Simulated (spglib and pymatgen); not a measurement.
## LiInRh in P6₃/mmc

```cif
data_In2Li2Rh2
_chemical_formula_sum 'Li2 In2 Rh2'
_space_group_name_H-M_alt 'P63/mmc'
_space_group_IT_number 194
_space_group_name_Hall '-P 6c 2c'
_cell_length_a 4.34171
_cell_length_b 4.34171
_cell_length_c 5.70325
_cell_angle_alpha 90.000
_cell_angle_beta 90.000
_cell_angle_gamma 120.000
loop_
_atom_site_label
_atom_site_type_symbol
_atom_site_symmetry_multiplicity
_atom_site_Wyckoff_symbol
_atom_site_fract_x
_atom_site_fract_y
_atom_site_fract_z
_atom_site_occupancy
Li1 Li 2 d 0.66667 0.33333 0.25000 1
In1 In 2 c 0.33333 0.66667 0.25000 1
Rh1 Rh 2 a 0.00000 0.00000 0.00000 1
```

Task: Describe the stacking of atomic layers parallel to (100) and the surface mesh of an ideal cut.

Result: Surface mesh 4.342 Å × 5.703 Å, angle 90.0°, area 24.76 Å². The stacking repeats (up to a lateral shift) every 3.760 Å. Layers (atoms within 0.1 Å grouped), per mesh:

```csv
layer,height (Å),atoms,gap to next (Å)
1,0.00,In Li,1.25
2,1.25,Rh2,1.25
3,2.51,In Li,1.25
```

The structure is the DFT-relaxed one (GGA, GGA+U or r2SCAN) of Materials Project entry mp-1207156. Worked out with spglib and pymatgen to 0.01 Å.
